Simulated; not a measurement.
Step by step: energy of one form of CaTiO3 over another

Subject: the energy of one form of CaTiO3 over another. The value is E(A) − E(B), in meV per atom.

A: CaTiO3 (R3c), 10 atoms in the cell; this is a structure built by hand that this text hasn't matched to a measured one; spin state with PBE: run without spin.
```yaml
crystal:
  lattice:
    - [-2.72910, 4.72694, 0.00000]
    - [-5.45821, 0.00000, 0.00000]
    - [-2.72910, 1.57565, 4.53570]
  atoms:
    - { symbol: Ca, position: [0.27890, 0.27890, 0.16331] }
    - { symbol: Ca, position: [0.77890, 0.77890, 0.66331] }
    - { symbol: Ti, position: [0.01788, 0.01788, 0.94636] }
    - { symbol: Ti, position: [0.51788, 0.51788, 0.44636] }
    - { symbol: O, position: [0.74840, 0.32508, 0.74649] }
    - { symbol: O, position: [0.32508, 0.18002, 0.74649] }
    - { symbol: O, position: [0.18002, 0.74840, 0.74649] }
    - { symbol: O, position: [0.82508, 0.24840, 0.24649] }
    - { symbol: O, position: [0.24840, 0.68002, 0.24649] }
    - { symbol: O, position: [0.68002, 0.82508, 0.24649] }
```

B: CaTiO3 (Pnma), 20 atoms in the cell; spin state with PBE: run without spin.
```xyz
20
Lattice="0.0000 0.0000 5.3955 5.4978 0.0000 0.0000 0.0000 7.6807 0.0000" Properties=species:S:1:pos:R:3 pbc="T T T"
Ca     2.9861     5.7605     2.7461
Ca     2.5118     1.9202     2.6495
Ca     5.2607     1.9202     0.0483
Ca     0.2372     5.7605     5.3472
Ti     2.7489     3.8404     0.0000
Ti     0.0000     3.8404     2.6978
Ti     0.0000     0.0000     2.6978
Ti     2.7489     0.0000     0.0000
O      2.6380     5.7605     0.4211
O      2.8599     1.9202     4.9744
O      0.1109     1.9202     3.1189
O      5.3869     5.7605     2.2767
O      4.3454     7.3661     4.2685
O      1.1524     0.3146     1.1270
O      3.9013     0.3146     1.5708
O      1.5965     7.3661     3.8248
O      1.5965     4.1550     3.8248
O      3.9013     3.5257     1.5708
O      1.1524     3.5257     1.1270
O      4.3454     4.1550     4.2685
```

Method: PAW, neutral cells at 0 K with nuclei at rest, on structures from PBE. The program runs with its PAW set soft_1. Larger cells are relaxed from a start prepared with the learned potential CHGNet, on a coarser mesh till forces fall under 0.03 eV/Å, which some starts already meet. A dispersion term (D3(BJ), or D4 for r2SCAN) was computed beside these levels and is taken off wherever the name lacks it.

Total energies of the cells in eV, at zero smearing width. They compare only within one column; the weights balance every element.

```csv
cell,atoms,weight,PBE
A: CaTiO3 (R3c),10,+2,-12054.27309
B: CaTiO3 (Pnma),20,−1,-24108.63162
```

PBE: 2 × (-12054.27309) − (-24108.63162) = 0.085 eV; dividing by 20 atoms gives 4 meV/atom.
